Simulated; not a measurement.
Energy per area of a face: (110) film, 8 layers, bare

These are PBE (plane waves to 420 eV, PAW) values and carry that method's errors.

Against the bulk crystal on the same in-plane k-mesh (and the ending's molecule); atoms relaxed in the symmetry of the start, in-plane lattice held, smallest surface cell. Spin was allowed only where a name says so.

No spin-orbit coupling.

```csv
material,energy per area (J/m²)
MgO (rock salt),2.14
PbS (rock salt),0.30
LiCl (rock salt),?
PbSe (rock salt),0.29
LiF (rock salt),0.74
KBr (rock salt),0.22
LiH (rock salt),0.72
NaF (rock salt),0.61
NaCl (rock salt),?
```

**Question.** What belongs in the gaps?

**Answer.** 
- LiCl (rock salt), energy per area (J/m²): 0.30
- NaCl (rock salt), energy per area (J/m²): 0.32
